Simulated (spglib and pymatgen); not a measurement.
Space group Fddd, origin choice 1 (No. 70); a = 7.424 Å, b = 10.428 Å, c = 22.147 Å, α = 90.00°, β = 90.00°, γ = 90.00°

```tsv
atom	site	symmetry	x	y	z
Sc	16g	..2	0.0000	0.0000	0.4164
Sc	16g	..2	0.0000	0.0000	0.2478
S	16e	2..	0.2597	0.0000	0.0000
S	32h	1	0.0082	0.2454	0.5806
```

### Question
With the formal charges Sc +3, S -2, give the electrostatic site potentials and the Ewald energy per formula unit.

### Answer
Ewald energy -135.13 eV per Sc2S3 (-13038 kJ/mol). Potentials: Sc (16g at 0.000, 0.000, 0.416) -24.78 V, Sc (16g at 0.000, 0.000, 0.248) -25.80 V, S (16e) 19.81 V, S (32h) 19.72 V (zero of potential: the cell average). This is the point-charge term alone, without repulsion, polarisation or covalency.

The structure is the DFT-relaxed one (GGA, GGA+U or r2SCAN) of Materials Project entry mp-401. (spglib and pymatgen; tolerance 0.01 Å.)
